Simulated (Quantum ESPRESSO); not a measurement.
# Quantum ESPRESSO run on Y₂Co₃Si (R-3m, 6 atoms in the cell): self-consistent single point

Level of theory: PBEsol, PSlibrary PAW (PBE) pseudopotentials (plane waves; Quantum ESPRESSO).

Input as run:

```fortran
&CONTROL
 calculation = 'scf'
 prefix = 'Y2Co3Si'
 outdir = './tmp/'
 pseudo_dir = './'
 verbosity = 'high'
 tprnfor = .true.
 tstress = .true.
/
&SYSTEM
 ibrav = 5
 celldm(1) = 9.272294833
 celldm(4) = 0.42619616168
 nat = 6
 ntyp = 3
 ecutwfc = 50
 ecutrho = 350
 occupations = 'smearing'
 smearing = 'methfessel-paxton'
 degauss = 0.0036749
 nspin = 2
 starting_magnetization(2) = 0.333
 input_dft = 'pbesol'
/
&ELECTRONS
 conv_thr = 1.0d-10
 mixing_beta = 0.2
/
ATOMIC_SPECIES
Y     88.9058  Y.pbe-spn-kjpaw_psl.1.0.0.UPF
Co    58.9332  Co.pbe-n-kjpaw_psl.1.0.0.UPF
Si    28.0850  Si.pbe-n-kjpaw_psl.1.0.0.UPF
ATOMIC_POSITIONS {bohr}
Y     0.000000000    0.000000000   13.700128035
Y     0.000000000    0.000000000    8.158069487
Co    0.000000000    2.867433349    3.643032920
Co   -2.483270124   -1.433716674    3.643032920
Co    2.483270124   -1.433716674    3.643032920
Si    0.000000000    0.000000000    0.000000000
K_POINTS {automatic}
6 6 6  0 0 0
```

Log, with long lists cut:

```
     file Y.pbe-spn-kjpaw_psl.1.0.0.UPF: wavefunction(s)  4S 4P renormalized
     file Co.pbe-n-kjpaw_psl.1.0.0.UPF: wavefunction(s)  4S 3D renormalized
     file Si.pbe-n-kjpaw_psl.1.0.0.UPF: wavefunction(s)  3S 3P renormalized
     G-vector sticks info
     --------------------
     sticks:   dense  smooth     PW     G-vecs:    dense   smooth      PW
     Sum        2171    1229    371                68941    29703    4811

     bravais-lattice index     =            5
     lattice parameter (alat)  =       9.2723  a.u.
     unit-cell volume          =     622.5749 (a.u.)^3
     number of atoms/cell      =            6
     number of atomic types    =            3
     number of electrons       =        53.00
     number of Kohn-Sham states=           32
     kinetic-energy cutoff     =      50.0000  Ry
     charge density cutoff     =     350.0000  Ry
     scf convergence threshold =      1.0E-10
     mixing beta               =       0.2000
     number of iterations used =            8  plain     mixing
     Exchange-correlation= PBESOL
                           (   1   4  10   8   0   0   0)

     crystal axes: (cart. coord. in units of alat)
               a(1) = (   0.535632  -0.309247   0.785789 )
               a(2) = (   0.000000   0.618495   0.785789 )
               a(3) = (  -0.535632  -0.309247   0.785789 )

     reciprocal axes: (cart. coord. in units 2 pi/alat)
               b(1) = (  0.933476 -0.538943  0.424202 )
               b(2) = (  0.000000  1.077886  0.424202 )
               b(3) = ( -0.933476 -0.538943  0.424202 )

     ./Y.pbe-spn-kjpaw_psl.1.0.0.UPF
     Pseudo is Projector augmented-wave + core cor, Zval = 11.0
     Shape of augmentation charge: PSQ
     Using radial grid of 1223 points,  6 beta functions with:
     Q(r) pseudized with 0 coefficients

     ./Co.pbe-n-kjpaw_psl.1.0.0.UPF
     Pseudo is Projector augmented-wave + core cor, Zval =  9.0
   [... lines left out ...]
         6        Si     tau(   6) = (   0.0000000   0.0000000   0.0000000  )

   Crystallographic axes

     site n.     atom                  positions (cryst. coord.)
         1        Y      tau(   1) = (  0.6267730  0.6267730  0.6267730  )
         2        Y      tau(   2) = (  0.3732270  0.3732270  0.3732270  )
         3        Co     tau(   3) = ( -0.0000000  0.5000000 -0.0000000  )
         4        Co     tau(   4) = ( -0.0000000  0.0000000  0.5000000  )
         5        Co     tau(   5) = (  0.5000000  0.0000000 -0.0000000  )
         6        Si     tau(   6) = (  0.0000000  0.0000000  0.0000000  )

     number of k points=    32  Methfessel-Paxton smearing, width (Ry)=  0.0037
                       cart. coord. in units 2pi/alat
        k(    1) = (   0.0000000   0.0000000   0.0000000), wk =   0.0046296
        k(    2) = (  -0.1555794  -0.0898238   0.0707004), wk =   0.0277778
        k(    3) = (  -0.3111588  -0.1796476   0.1414007), wk =   0.0277778
   [... 29 lines left out ...]

     Dense  grid:    68941 G-vectors     FFT dimensions: (  60,  60,  60)

     Smooth grid:    29703 G-vectors     FFT dimensions: (  45,  45,  45)

     Initial potential from superposition of free atoms

     starting charge      52.9906, renormalised to      53.0000
     Self-consistent Calculation

     iteration #  1     ecut=    50.00 Ry     beta= 0.20
     Davidson diagonalization with overlap

---- Real-time Memory Report at c_bands before calling an iterative solver
           283 MiB given to the printing process from OS
           192 MiB allocation reported by mallinfo(arena+hblkhd)
------------------
     ethr =  1.00E-02,  avg # of iterations =  2.0

     total energy              =   -1081.75322333 Ry
     estimated scf accuracy    <       0.98525594 Ry

     total magnetization       =     3.19 Bohr mag/cell
     absolute magnetization    =     3.59 Bohr mag/cell

     iteration #  2     ecut=    50.00 Ry     beta= 0.20
     Davidson diagonalization with overlap

---- Real-time Memory Report at c_bands before calling an iterative solver
           415 MiB given to the printing process from OS
           214 MiB allocation reported by mallinfo(arena+hblkhd)
------------------
     ethr =  1.86E-03,  avg # of iterations =  2.3

     total energy              =   -1081.89305393 Ry
   [... lines left out ...]
------------------
     ethr =  1.54E-12,  avg # of iterations =  2.4

     total energy              =   -1082.07623482 Ry
     estimated scf accuracy    <          1.3E-10 Ry

     total magnetization       =     0.00 Bohr mag/cell
     absolute magnetization    =     0.00 Bohr mag/cell

     iteration # 39     ecut=    50.00 Ry     beta= 0.20
     Davidson diagonalization with overlap

---- Real-time Memory Report at c_bands before calling an iterative solver
           443 MiB given to the printing process from OS
           228 MiB allocation reported by mallinfo(arena+hblkhd)
------------------
     ethr =  2.50E-13,  avg # of iterations =  4.0

     Magnetic moment per site  (integrated on atomic sphere of radius R)
     atom   1 (R=0.238)  charge=  8.6507  magn= -0.0000
     atom   2 (R=0.238)  charge=  8.6507  magn= -0.0000
     atom   3 (R=0.206)  charge=  7.5514  magn=  0.0001
     atom   4 (R=0.206)  charge=  7.5514  magn=  0.0001
     atom   5 (R=0.206)  charge=  7.5514  magn=  0.0001
     atom   6 (R=0.206)  charge=  2.0264  magn=  0.0000
     End of self-consistent calculation

 ------ SPIN UP ------------

          k = 0.0000 0.0000 0.0000 (  3731 PWs)   bands (ev):

   -28.5190 -28.2608  -9.0025  -8.7753  -8.7753  -8.3476  -8.3476  -8.1970
     3.7647   9.2493  10.3509  10.5788  10.5788  10.7848  10.7848  11.3452
    11.5931  11.5931  11.6774  12.0034  12.0034  12.4827  12.4827  12.7985
    12.7985  12.8698  12.8698  12.8751  13.8088  13.9837  14.7696  15.1624

     occupation numbers
     1.0000   1.0000   1.0000   1.0000   1.0000   1.0000   1.0000   1.0000
     1.0000   1.0000   1.0000   1.0000   1.0000   1.0000   1.0000   1.0000
     1.0000   1.0000   1.0000   1.0000   1.0000   1.0000   1.0000   1.0000
     1.0000   1.0000   1.0000   1.0000  -0.0000  -0.0000  -0.0000  -0.0000

          k =-0.1556-0.0898 0.0707 (  3711 PWs)   bands (ev):

   -28.5086 -28.2713  -9.0130  -8.7924  -8.7877  -8.3433  -8.3291  -8.1861
     3.9717   9.0772  10.1243  10.3427  10.4095  10.9914  11.0092  11.2544
    11.4438  11.6224  11.6520  11.9403  12.2461  12.2975  12.3669  12.6851
    12.8597  12.8731  13.0156  13.0884  13.9494  13.9630  14.8035  15.0994

     occupation numbers
     1.0000   1.0000   1.0000   1.0000   1.0000   1.0000   1.0000   1.0000
     1.0000   1.0000   1.0000   1.0000   1.0000   1.0000   1.0000   1.0000
     1.0000   1.0000   1.0000   1.0000   1.0000   1.0000   1.0000   1.0000
     1.0000   1.0000   1.0000   1.0002  -0.0000  -0.0000  -0.0000  -0.0000

   [... 30 blocks of this kind left out ...]

 ------ SPIN DOWN ----------

          k = 0.0000 0.0000 0.0000 (  3731 PWs)   bands (ev):

   -28.5190 -28.2608  -9.0025  -8.7753  -8.7753  -8.3476  -8.3476  -8.1970
     3.7647   9.2494  10.3510  10.5788  10.5788  10.7848  10.7848  11.3452
    11.5933  11.5933  11.6776  12.0035  12.0035  12.4827  12.4827  12.7986
    12.7986  12.8699  12.8699  12.8752  13.8089  13.9837  14.7696  15.1625

     occupation numbers
     1.0000   1.0000   1.0000   1.0000   1.0000   1.0000   1.0000   1.0000
     1.0000   1.0000   1.0000   1.0000   1.0000   1.0000   1.0000   1.0000
     1.0000   1.0000   1.0000   1.0000   1.0000   1.0000   1.0000   1.0000
   [... lines left out ...]
     the Fermi energy is    13.2327 ev
!    total energy              =   -1082.07623482 Ry
   [... lines left out ...]
      -> PAW hartree energy AE =     275.15262613 Ry
      -> PAW hartree energy PS =    -274.12224627 Ry
      -> PAW xc energy AE      =    -818.27244244 Ry
      -> PAW xc energy PS      =     134.95225182 Ry
      -> total E_H with PAW    =      69.84946668 Ry
      -> total E_XC with PAW   =    -822.07055604 Ry

     total magnetization       =     0.00 Bohr mag/cell
     absolute magnetization    =     0.00 Bohr mag/cell

     convergence has been achieved in  39 iterations

     Forces acting on atoms (cartesian axes, Ry/au):

     atom    1 type  1   force =    -0.00000000    0.00000000   -0.00017233
     atom    2 type  1   force =    -0.00000000    0.00000000    0.00017233
     atom    3 type  2   force =     0.00000000    0.00000000    0.00000000
     atom    4 type  2   force =     0.00000000    0.00000000    0.00000000
     atom    5 type  2   force =    -0.00000000   -0.00000000   -0.00000000
     atom    6 type  3   force =    -0.00000000    0.00000000    0.00000000

     Total force =     0.000244     Total SCF correction =     0.000002

          total   stress  (Ry/bohr**3)                   (kbar)     P=      -62.81
  -0.00042719  -0.00000000  -0.00000000          -62.84       -0.00       -0.00
   0.00000000  -0.00042719  -0.00000000            0.00      -62.84       -0.00
   0.00000000  -0.00000000  -0.00042654            0.00       -0.00      -62.75

   JOB DONE.
```

The run converged in 39 iterations.

The starting cell comes from a database of computed structures (which also holds hypothetical and non-ambient phases and stackings), without a prior relaxation at this level. The starting moments vanished: the run ended non-magnetic, which need not be the lowest state. With a pressure of about -6 GPa the cell is away from its equilibrium volume at this level.

Cost on one core of a shared machine: roughly 20 min.
